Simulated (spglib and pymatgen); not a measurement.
Cs(Nb3S4)2: a form to analyse

An unreduced description of a crystal follows.

```cif
data_CsNb6S8
_chemical_formula_sum 'Cs1 Nb6 S8'
_space_group_name_H-M_alt 'P 1'
_space_group_IT_number 1
_cell_length_a 9.85130
_cell_length_b 10.42556
_cell_length_c 9.85130
_cell_angle_alpha 118.194
_cell_angle_beta 120.000
_cell_angle_gamma 118.194
loop_
_space_group_symop_operation_xyz
  'x, y, z'
loop_
_atom_site_label
_atom_site_type_symbol
_atom_site_fract_x
_atom_site_fract_y
_atom_site_fract_z
_atom_site_occupancy
Cs1 Cs 0.55834 0.98214 0.05196 1
Nb1 Nb 0.18449 0.23090 0.78683 1
Nb2 Nb 0.79569 0.73338 0.91192 1
Nb3 Nb 0.93219 0.73338 0.31709 1
Nb4 Nb 0.32099 0.23090 0.19200 1
Nb5 Nb 0.20086 0.73338 0.18059 1
Nb6 Nb 0.91582 0.23090 0.92333 1
S1 S 0.10323 0.23577 0.24565 1
S2 S 0.64094 0.73141 0.46790 1
S3 S 0.47573 0.23287 0.63602 1
S4 S 0.24477 0.72851 0.44713 1
S5 S 0.46077 0.23577 0.01433 1
S6 S 0.87191 0.23577 0.65679 1
S7 S 0.01345 0.72851 0.85827 1
S8 S 0.65591 0.72851 0.08959 1
```

### Question
What is the symmetry of this crystal? Give space group, standard cell and sites.

### Answer
Trigonal, point group -3, Pearson symbol hP15; the primitive cell holds 15 atoms. Sites, in one of the equivalent choices of origin:

Space group P-3 (No. 147); a = b = 9.851 Å, c = 3.412 Å, α = β = 90.00°, γ = 120.00°

| atom | site | symmetry | x | y | z |
|---|---|---|---|---|---|
| Cs | 1a | -3.. | 0.0000 | 0.0000 | 0.0000 |
| Nb | 6g | 1 | 0.6226 | 0.1087 | 0.2488 |
| S | 2d | 3.. | 0.3333 | 0.6667 | 0.2507 |
| S | 6g | 1 | 0.3512 | 0.0599 | 0.2536 |

Coordinates from mp-1229220 of the Materials Project (computed, not measured). (spglib and pymatgen; tolerance 0.01 Å.)
